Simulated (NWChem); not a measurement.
Molecule: CH4Cl2OSi; SMILES CO[SiH](Cl)Cl

```xyz
9

Si    -0.0859    -0.1157     0.4614
Cl     1.7949     0.5099    -0.1385
Cl    -0.4187    -2.0388    -0.1733
O     -1.2486     0.8099    -0.2182
C     -1.3325     2.2351    -0.1527
H     -0.1042    -0.0897     1.9360
H     -2.2384     2.5310    -0.6861
H     -1.4014     2.5810     0.8858
H     -0.4639     2.6990    -0.6326
```
Atoms are numbered in this order, from 1.

Program: NWChem. Pople sets run with spherical d functions. All runs use the structure optimised with B3LYP/6-31G* (spherical d). B3LYP is NWChem's, with the RPA form of VWN correlation. Ions are spin-unrestricted doublets at the neutral geometry; other ion states weren't tried.

```tsv
level	vertical ionisation energy, ΔSCF (eV)	−ε(HOMO) (eV)	ΔSCF minus −ε(HOMO) (eV)
B3LYP/6-31G*	10.90	8.62	2.28
PBE0/6-31G*	11.02	8.94	2.08
LRC-wPBEh/6-31G*	11.25	10.82	0.43
```
